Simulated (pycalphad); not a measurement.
All values are pycalphad results on the COST 507 light-alloy database (1999) (1 atm), not direct measurements. The database dates from 1999; later assessments differ in places, in temperatures and in the compounds included. Kinetics are ignored, which matters at the lower temperatures.

# Al-3.65Ti (at.%): equilibrium cooling sequence

```json
[
 {"T (°C)": "1117.4", "phases above": "liquid", "phases below": "AL3M_D022 + liquid"},
 {"T (°C)": "664.9", "phases above": "AL3M_D022 + liquid", "phases below": "AL3M_D022 + fcc"}
]
```

Changes were sought between steps of 75 K, so a narrower field can be missed.

Database names, with the compositions (at.%) that they take in these runs: AL3M_D022: Al 75 Ti 25.
